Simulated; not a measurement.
Job for the program: R-B3LYP/def2-TZVPP on CH6AsBO (SMILES COB[AsH2]), a point of a torsion scan.

Input for the program:
```yaml
crystal:
  periodic: [false, false, false]
  atoms:
    - {symbol: C, position_ang: [-1.26843031, -0.47040203, -0.70646307]}
    - {symbol: O, position_ang: [-0.31036913, -0.23221279, 0.29234529]}
    - {symbol: B, position_ang: [0.91073655, -0.73104141, 0.33949001]}
    - {symbol: As, position_ang: [1.79745829, -1.98832437, -1.03364046]}
    - {symbol: H, position_ang: [-1.75339230, -1.43612975, -0.53600291]}
    - {symbol: H, position_ang: [-0.81055874, -0.47872787, -1.70217052]}
    - {symbol: H, position_ang: [-2.01707833, 0.32137501, -0.65416339]}
    - {symbol: H, position_ang: [1.51497531, -0.37699028, 1.28895849]}
    - {symbol: H, position_ang: [0.53025707, -2.77396183, -1.28972913]}
    - {symbol: H, position_ang: [1.42121405, -1.10420494, -2.20255459]}
basis:
  gaussian:
    orbitals: def2-TZVPP
hamiltonian:
  xc: {name: B3LYP}
scf: {lower_state_search: off}
```

Question: Give the final energy of this run.

Answer: -2377.7909 hartree.
